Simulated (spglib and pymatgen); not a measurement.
```cif
data_Nb6Pd18
_chemical_formula_sum 'Nb6 Pd18'
_space_group_name_H-M_alt 'Pmmn :1'
_space_group_IT_number 59
_space_group_name_Hall 'P 2 2ab -1ab'
_cell_length_a 5.52748
_cell_length_b 13.72020
_cell_length_c 4.87978
_cell_angle_alpha 90.000
_cell_angle_beta 90.000
_cell_angle_gamma 90.000
loop_
_space_group_symop_operation_xyz
  'x, y, z'
  '-x, -y, z'
  'x+1/2, -y+1/2, -z'
  '-x+1/2, y+1/2, -z'
  '-x+1/2, -y+1/2, -z'
  'x+1/2, y+1/2, -z'
  '-x, y, z'
  'x, -y, z'
loop_
_atom_site_label
_atom_site_type_symbol
_atom_site_symmetry_multiplicity
_atom_site_Wyckoff_symbol
_atom_site_fract_x
_atom_site_fract_y
_atom_site_fract_z
_atom_site_occupancy
Nb1 Nb 4 e 0.00000 0.33556 0.33575 1
Nb2 Nb 2 a 0.00000 0.00000 0.98824 1
Pd1 Pd 8 g 0.24874 0.16744 0.16250 1
Pd2 Pd 4 f 0.24827 0.00000 0.48852 1
Pd3 Pd 4 e 0.00000 0.16568 0.65996 1
Pd4 Pd 2 b 0.00000 0.50000 0.02206 1
```

Problem. Compute the powder pattern for Cu Kα1 radiation (λ = 1.54056 Å).

Solution. Simulated powder pattern, Cu Kα1, λ = 1.54056 Å (kinematic, ideal powder, no thermal factors, no anomalous dispersion; the 30 strongest lines at most, above 1 %, up to 2θ = 90°):

```json
[
 {"2θ (°)": "37.41", "d (Å)": "2.402", "I/Imax (%)": "13", "hkl": "(012)"},
 {"2θ (°)": "37.95", "d (Å)": "2.369", "I/Imax (%)": "44", "hkl": "(211)"},
 {"2θ (°)": "39.15", "d (Å)": "2.299", "I/Imax (%)": "46", "hkl": "(022)"},
 {"2θ (°)": "39.37", "d (Å)": "2.287", "I/Imax (%)": "100", "hkl": "(060)"},
 {"2θ (°)": "39.68", "d (Å)": "2.269", "I/Imax (%)": "100", "hkl": "(221)"},
 {"2θ (°)": "41.93", "d (Å)": "2.153", "I/Imax (%)": "71", "hkl": "(032)"},
 {"2θ (°)": "42.43", "d (Å)": "2.129", "I/Imax (%)": "93", "hkl": "(231)"},
 {"2θ (°)": "45.59", "d (Å)": "1.988", "I/Imax (%)": "30", "hkl": "(042)"},
 {"2θ (°)": "46.06", "d (Å)": "1.969", "I/Imax (%)": "65", "hkl": "(241)"},
 {"2θ (°)": "49.98", "d (Å)": "1.823", "I/Imax (%)": "5.2", "hkl": "(052)"},
 {"2θ (°)": "50.42", "d (Å)": "1.809", "I/Imax (%)": "18", "hkl": "(251)"},
 {"2θ (°)": "60.93", "d (Å)": "1.519", "I/Imax (%)": "11", "hkl": "(271)"},
 {"2θ (°)": "66.60", "d (Å)": "1.403", "I/Imax (%)": "8.8", "hkl": "(082)"},
 {"2θ (°)": "66.66", "d (Å)": "1.402", "I/Imax (%)": "38", "hkl": "(203)"},
 {"2θ (°)": "66.96", "d (Å)": "1.396", "I/Imax (%)": "19", "hkl": "(281)"},
 {"2θ (°)": "67.75", "d (Å)": "1.382", "I/Imax (%)": "19", "hkl": "(400)"},
 {"2θ (°)": "73.14", "d (Å)": "1.293", "I/Imax (%)": "13", "hkl": "(092)"},
 {"2θ (°)": "73.49", "d (Å)": "1.288", "I/Imax (%)": "17", "hkl": "(291)"},
 {"2θ (°)": "78.68", "d (Å)": "1.215", "I/Imax (%)": "3.6", "hkl": "(014)"},
 {"2θ (°)": "79.78", "d (Å)": "1.201", "I/Imax (%)": "6.0", "hkl": "(024)"},
 {"2θ (°)": "80.20", "d (Å)": "1.196", "I/Imax (%)": "5.4", "hkl": "(0 10 2)"},
 {"2θ (°)": "80.26", "d (Å)": "1.195", "I/Imax (%)": "45", "hkl": "(263)"},
 {"2θ (°)": "80.54", "d (Å)": "1.192", "I/Imax (%)": "12", "hkl": "(2 10 1)"},
 {"2θ (°)": "81.14", "d (Å)": "1.184", "I/Imax (%)": "10", "hkl": "(422)"},
 {"2θ (°)": "81.28", "d (Å)": "1.183", "I/Imax (%)": "22", "hkl": "(460)"},
 {"2θ (°)": "81.61", "d (Å)": "1.179", "I/Imax (%)": "3.9", "hkl": "(034)"},
 {"2θ (°)": "82.96", "d (Å)": "1.163", "I/Imax (%)": "18", "hkl": "(432)"},
 {"2θ (°)": "84.16", "d (Å)": "1.149", "I/Imax (%)": "5.4", "hkl": "(044)"},
 {"2θ (°)": "84.71", "d (Å)": "1.143", "I/Imax (%)": "10", "hkl": "(0 12 0)"},
 {"2θ (°)": "85.51", "d (Å)": "1.135", "I/Imax (%)": "9.3", "hkl": "(442)"}
]
```

Coordinates from mp-669692 of the Materials Project (computed, not measured). (spglib and pymatgen; tolerance 0.01 Å.)
